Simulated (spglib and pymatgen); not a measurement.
Pr(Ni$_{2}$Sn)$_{2}$ in I4/mcm

```cif
data_Ni16Pr4Sn8
_chemical_formula_sum 'Pr4 Ni16 Sn8'
_space_group_name_H-M_alt 'I4/mcm'
_space_group_IT_number 140
_space_group_name_Hall '-I 4 2c'
_cell_length_a 7.69783
_cell_length_b 7.69783
_cell_length_c 7.86432
_cell_angle_alpha 90.000
_cell_angle_beta 90.000
_cell_angle_gamma 90.000
loop_
_atom_site_label
_atom_site_type_symbol
_atom_site_symmetry_multiplicity
_atom_site_Wyckoff_symbol
_atom_site_fract_x
_atom_site_fract_y
_atom_site_fract_z
_atom_site_occupancy
Pr1 Pr 4 a 0.00000 0.00000 0.25000 1
Ni1 Ni 16 l 0.13683 0.36317 0.16326 1
Sn1 Sn 8 h 0.33938 0.16062 0.00000 1
```

Task: How many optical modes are there at Γ, of which symmetry, and which show in IR and Raman spectra?

Result: Point group 4/mmm, 14 atoms in the primitive cell, 42 modes. Γ = 3A1g + 3A2g + 2B1g + 3B2g + 5Eg + A1u + 4A2u + 3B1u + B2u + 6Eu. Acoustic: A2u + Eu. IR active: 3A2u + 5Eu. Raman active: 3A1g + 2B1g + 3B2g + 5Eg. Silent: 3A2g + A1u + 3B1u + B2u. (Labels as in phonopy's character tables, standard setting.)

Task: Can this crystal be polar, piezoelectric or chiral, and how many independent tensor components has it?

Result: 
| Item | Result |
|---|---|
| Point group | 4/mmm |
| Centre of inversion | yes |
| Chiral (Sohncke) group | no |
| Spontaneous polarisation | forbidden |
| Dielectric tensor | 2 independent; non-zero ε11, ε22, ε33 |
| Piezoelectric tensor | all zero |
| Elastic tensor | 6 independent; non-zero C11, C12, C13, C22, C23, C33, C44, C55, C66 |

(Cartesian frame: a along x, b in the xy plane; Voigt indices.)

Coordinates from mp-1104946 of the Materials Project (computed, not measured). Analysis: spglib and pymatgen, 0.01 Å.
